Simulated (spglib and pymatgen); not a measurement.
**SmRu2: one structure**

An unreduced description of a crystal follows.

```
SmRu2
1.0
    3.62863    -2.57900    -2.99210
    8.61754     9.69396     2.09522
    8.07790     4.43958     1.16193
Ru Sm
4 2
Cartesian
 12.04999   2.74031  -1.58037
  6.19672   1.81002  -0.66528
 10.23567   4.02981  -0.08432
 12.31981   5.36750  -1.11372
 15.55138   9.00274  -0.32802
  9.08823   1.73227  -1.89943
```

Task: Reduce this cell to its standard setting and name the space group.

Result: Cubic, point group m-3m, Pearson symbol cF24, cubic Laves (MgCu2 type) structure; the primitive cell holds 6 atoms. Sites, in one of the equivalent choices of origin:

Space group Fd-3m, origin choice 1 (No. 227); a = b = c = 7.5856 Å, α = β = γ = 90.00°

```
atom  site  symmetry       x       y       z
----  ----  --------  ------  ------  ------
Sm      8b      -43m  0.5000  0.5000  0.5000
Ru     16c      .-3m  0.1250  0.1250  0.1250
```

Coordinates from mp-1720 of the Materials Project (computed, not measured). By spglib and pymatgen, symprec 0.01 Å.
